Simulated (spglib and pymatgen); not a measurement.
```cif
data_As4Mn4
_chemical_formula_sum 'Mn4 As4'
_space_group_name_H-M_alt 'Pnma'
_space_group_IT_number 62
_space_group_name_Hall '-P 2ac 2n'
_cell_length_a 5.55722
_cell_length_b 3.42267
_cell_length_c 6.03514
_cell_angle_alpha 90.000
_cell_angle_beta 90.000
_cell_angle_gamma 90.000
loop_
_atom_site_label
_atom_site_type_symbol
_atom_site_symmetry_multiplicity
_atom_site_Wyckoff_symbol
_atom_site_fract_x
_atom_site_fract_y
_atom_site_fract_z
_atom_site_occupancy
Mn1 Mn 4 c 0.00329 0.25000 0.18980 1
As1 As 4 c 0.19647 0.25000 0.58117 1
```

Q: List the strongest reflections for Ag Kα radiation (λ = 0.560885 Å).

A: Simulated powder pattern, Ag Kα, λ = 0.560885 Å (kinematic, ideal powder, no thermal factors, no anomalous dispersion; the 30 strongest lines at most, above 1 %, up to 2θ = 30°):

```csv
2θ (°),d (Å),I/Imax (%),hkl
12.14,2.652,51,(102)
12.27,2.624,100,(111)
12.76,2.524,5.1,(201)
14.94,2.157,19,(210)
15.38,2.096,49,(112)
15.77,2.044,33,(202)
15.87,2.031,82,(211)
17.05,1.892,13,(103)
18.22,1.771,25,(301)
18.39,1.755,4.6,(212)
18.61,1.734,40,(013)
18.86,1.711,33,(020)
19.82,1.629,8.1,(203)
20.54,1.573,8.4,(311)
21.98,1.471,7.2,(213)
22.21,1.456,9.8,(104)
22.49,1.438,18,(122)
23.29,1.389,5.0,(400)
24.68,1.312,16,(222)
25.17,1.287,8.2,(410)
25.53,1.269,7.0,(123)
25.74,1.259,4.6,(411)
26.35,1.231,16,(321)
27.50,1.180,5.8,(223)
27.51,1.180,5.8,(105)
28.40,1.143,5.9,(403)
29.13,1.115,7.5,(115)
29.30,1.109,8.0,(124)
29.35,1.107,23,(314)+(205)
29.57,1.099,7.6,(131)
```

Coordinates from mp-22240 of the Materials Project (computed, not measured). Analysis: spglib and pymatgen, 0.01 Å.
